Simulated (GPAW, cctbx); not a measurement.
## How far are the atoms of Li2Pt from free atoms?

Aim: compute the bonding part of the density of Li2Pt, find which reflections carry it, and see how it biases an ordinary refinement.

The structure was built from the AlB2 structure type, with a starting volume within about 10 % of a database entry's, and then relaxed; it need not be the stable form. All numbers below are calculated.

## 1. Find the equilibrium geometry

The density hangs on the geometry, so cell and atoms are relaxed first, with the symmetry held. The cutoff is set higher than for the density because stress converges slowly with plane waves.

Settings: GPAW 26.7.0, PBE, 670 eV, 6×6×5 k-points (along the axes of the calculation cell), Fermi–Dirac width 0.1 eV, BFGS to 0.03 eV/Å.

```text
cell
1.0
     3.568007432    0.000000000    0.000000000
    -1.784003716    3.089985077    0.000000000
     0.000000000    0.000000000    3.924226558
Pt Li
1 2
Direct
0.000000000 0.000000000 0.000000000
0.333333333 0.666666667 0.500000000
0.666666667 0.333333333 0.500000000
```

```console
$ OMP_NUM_THREADS=1 gpaw python run.py > gpaw.log
```

```text
BFGS:    0      -10.128531        1.724243
BFGS:    1      -10.172268        1.700077
BFGS:    2      -10.438333        1.648328
BFGS:    3      -10.717817        1.516133
...
BFGS:    9      -11.627004        0.289714
BFGS:   10      -11.642312        0.047445
BFGS:   11      -11.642529        0.003040
cell  4.1660 4.1660 2.7530  90.00 90.00 120.00
volume 41.379 A^3, largest force 0.000 eV/A, largest stress 0.04 GPa
```

The cell moved far, while the k-mesh and basis were chosen for the start, so the final shape may be somewhat biased.

After 11 steps the volume has changed by -4.4 % and the energy by -1.514 eV; the largest stress left is 0.04 GPa. It took 3.2 min on 1 core of Intel(R) Xeon(R) Processor @ 2.80GHz (Skylake/Cascade Lake) (shared host), peak memory 0.27 GiB.

Relaxed structure: P6/mmm (no. 191), a = 4.1660 Å, b = 4.1660 Å, c = 2.7530 Å, α = 90.00°, β = 90.00°, γ = 120.00°.

```
atom  mult.    x    y    z
 Pt1      1    0    0    0
 Li1      2  1/3  2/3  1/2
```

## 2. Density and charge transfer

X-rays see the whole electron density, so the PAW density is rebuilt with its core regions. Subtracting spherical free atoms from the same code cancels the cores and leaves the deformation density Δρ, the part due to bonding.

Settings: PBE, 550 eV, 8×7×7 k-points (along the axes of the calculation cell), Fermi–Dirac width 0.1 eV; primitive cell of 3 atoms.

```console
$ OMP_NUM_THREADS=1 gpaw python run.py > gpaw.log
```

```text
|iter:   1|       0s |  -13.289165 | +0.29 |       |
|iter:   2|       3s |  -12.594260 | -1.74 | -0.84 |
|iter:   3|       7s |  -11.879883 | -1.36 | -1.01 |
...
|iter:   8|      23s |  -11.820873c| -5.56 | -3.50 |
|iter:   9|      26s |  -11.820870c| -6.76 | -3.98 |
|iter:  10|      30s |  -11.820869c| -7.99c| -4.55c|
```

```text
grid (30, 48, 48)  electrons 84.000  moved by bonding 0.336 e
deformation density beyond 0.5 A of the nuclei: max 0.058, min -0.240 e/A^3
atom        x       y       z   Voronoi charge  moment
Pt1    0.0000  0.0000  0.0000      0.025       0.00
Li2    0.5000  0.3333  0.6667     -0.013       0.00
Li3    0.5000  0.6667  0.3333     -0.013       0.00
mean inner potential of superposed free atoms 20.354 V
total magnetic moment 0.000 muB
```

Deformation density in a plane through the shortest contact of the Li atom at the origin, in 0.01 e/Å³ (clipped at ±99); x from -1.6 to 4.0 Å, y from 2.4 down to -2.4 Å:

```text
 -1   .  -1   0   2   4   5   5   5   5   4   2   0  -1   .  -1
  .   .   .   0   2   4   5   6   6   5   4   2   0   .   .   .
 -1  -1  -1   0   1   3   4   5   5   4   3   1   0  -1  -1  -1
  1   0  -1  -1   0   2   3   4   4   3   2   0  -1  -1   0   1
  3   1   0  -1  -1   0   1   2   2   1   0  -1  -1   0   1   3
  4   2   0  -1   .  -1  -1   0   0  -1  -1   .  -1   0   2   4
  4   3   1  -1   .   .  -1  -1  -1  -1   .   .  -1   1   3   4
  4   2   0  -1   .  -1  -1   0   0  -1  -1   .  -1   0   2   4
  3   1   0  -1  -1   0   1   2   2   1   0  -1  -1   0   1   3
  1   0  -1  -1   0   2   3   4   4   3   2   0  -1  -1   0   1
 -1  -1  -1   0   1   3   4   5   5   4   3   1   0  -1  -1  -1
  .   .   .   0   2   4   5   6   6   5   4   2   0   .   .   .
 -1   .  -1   0   2   4   5   5   5   5   4   2   0  -1   .  -1
```

Atoms in or within 0.15 Å of the plane: Li (3.6, -2.1), Li (3.6, 2.1), Li (0.0, 0.0), Li (2.4, 0.0), Li (-1.2, -2.1), Li (-1.2, 2.1) Å. Dots mark points within about 0.45 Å of a nucleus; large values next to them are atomic features.

Hardly any net charge crosses the Voronoi midplanes, which need not mean no transfer: free-atom tails already reach into the neighbours' cells. Along the shortest contact from the Li atom at the map's origin, Li–Li at 2.41 Å, Δρ is -0.01 e/Å³ at the midpoint: little piles up between the atoms, as is usual in a metallic crystal, which this run finds. At the midpoints of other shortest contacts it is +0.06 (Pt–Pt, 2.75 Å) and +0.02 (Pt–Li, 2.77 Å) e/Å³. Point values carry grid noise of about 0.01 e/Å³. The run needed 10 iterations, 44 s.

## 3. From the density to structure factors

The Fourier components of Δρ, added to those of the free atoms, give the static X-ray structure factors; the Mott–Bethe relation turns them into the Fourier components V of the potential that fast electrons feel.

```text
static structure factors of the conventional cell: F in electrons, V (Mott-Bethe) in volts
   h  k  l      d  |F| table  |F| free   |F| DFT   change   |V| free  |V| DFT  change %
   1  0  0  3.6079    69.291    69.234    69.185   -0.049     8.314    8.384      0.8
   0  0  1  2.7530    64.189    64.157    63.972   -0.185     6.585    6.740      2.4
   1  0  1  2.1886    65.682    65.632    65.471   -0.161     8.154    8.240      1.0
   1  1  0  2.0830    66.398    66.335    66.098   -0.237     8.490    8.604      1.3
   2  0  0  1.8039    58.712    58.654    58.488   -0.166     5.892    5.952      1.0
   1  1  1  1.6611    55.515    55.460    55.396   -0.064     5.055    5.075      0.4
   2  0  1  1.5089    57.833    57.753    57.725   -0.028     5.862    5.870      0.1
   0  0  2  1.3765    56.971    56.895    56.948    0.053     5.689    5.678     -0.2
   2  1  0  1.3636    52.675    52.632    52.597   -0.036     4.607    4.615      0.2
   1  0  2  1.2861    51.310    51.284    51.331    0.047     4.345    4.336     -0.2
   2  1  1  1.2220    52.594    52.560    52.564    0.004     4.704    4.703     -0.0
   3  0  0  1.2026    53.412    53.371    53.360   -0.011     4.907    4.909      0.0
   1  1  2  1.1484    52.160    52.131    52.178    0.047     4.656    4.649     -0.1
   3  0  1  1.1021    46.467    46.496    46.502    0.005     3.431    3.430     -0.0
```

The largest X-ray change is -0.24 e on 110, 0.4 % of |F|. For electrons V goes as (Z − F)/g², so a change of F counts against Z − F, which is small at low angle and wherever the atoms' terms cancel: |V| of 001 moves by +2.4 % (6.58 to 6.74 V) against -0.3 % in |F|. The tabulated Hartree–Fock atoms differ from the free DFT atoms by up to 0.08 e, so the choice of reference atom matters too.

## 4. Which functional?

The same geometry is run with other functionals, to see whether the bonding signal is larger than the spread between approximations. Free atoms are LDA for LDA and PBE otherwise. Any other changed setting is in the row's label.

| run | ΔF 110 (e) | ΔF 001 (e) | ΔF 200 (e) | q(Li) (e) | moved (e) | time |
| --- | --- | --- | --- | --- | --- | --- |
| PBE | -0.237 | -0.185 | -0.166 | -0.013 | 0.336 | 44 s |
| LDA | -0.232 | -0.187 | -0.168 | -0.012 | 0.329 | 51 s |
| RPBE | -0.235 | -0.174 | -0.166 | -0.008 | 0.338 | 59 s |

At the base's settings ΔF(110) spans -0.237 to -0.232 e, a spread of 2 % of the PBE value; over the three listed reflections the spread is at most 7 %, so sign and size hold across the functionals. Times are from shared hosts.

## 5. What a spherical-atom refinement makes of it

Routine crystallography fits spherical atoms. To see the bias, intensities are simulated from tabulated atoms plus the DFT change ΔF, so that bonding alone can misfit (2724 reflections of the full sphere, merged to the counts below, to 0.4 Å, 1 % proportional noise plus counting noise, assumed isotropic U as listed, Δρ smeared by the mean U) and refined with cctbx over different ranges.

```
                    range  data      R1  GooF  U Pt1 (true 0.004)  U Li1 (true 0.01)  largest shift (Å)  Δρ max, min (e/Å³)
                 all data   170  0.0020  1.06              0.0040             0.0098             0.0000         0.27, -0.29
 low resolution, d > 0.84    25  0.0026  1.41              0.0039             0.0095             0.0000         0.12, -0.14
     high order, d < 0.75   135  0.0019  1.02              0.0040             0.0098             0.0000         0.33, -0.24
occupancies free, d > 0.7    38  0.0022  1.23              0.0040             0.0086             0.0000         0.13, -0.12
```

With all data GooF is 1.06, diluted by the many high-angle data; the misfit shows at low resolution; the top residual peak, near noise level, lies 1.06 Å from Pt and 1.69 Å from Pt. No U is off by more than 3 s.u. at low resolution. Symmetry fixes every coordinate, so the shifts are zero by construction. With Pt1 held at 1 and the scale free, the other occupancies refine to Li1 0.973(0.026), within three s.u. of full.

## 6. Answer

Bonding moves 0.34 e in the primitive cell of Li2Pt and changes the structure factors of the conventional cell in the table above by at most 0.24 e (110, 0.4 %). The shortest bond, Li–Li, has Δρ = -0.01 e/Å³ at its midpoint, with no localised bond charge. At the base's settings ΔF(110) spans -0.237 to -0.232 e, a spread of 2 % of the PBE value; over the three listed reflections the spread is at most 7 %, so sign and size hold across the functionals. With all data GooF is 1.06, diluted by the many high-angle data. Limits: static density, frozen cores, no spin–orbit coupling.

[Outputs are excerpts: Python notices, other lines and further rows are left out; steps that failed or that the build refused (PBEsol, TPSS) are not shown.]

[Logs are printed without paths, hosts, clocks, repeated set-up lines and the standing remarks that a program may print on its own settings, such as how far it seeks lower states.]
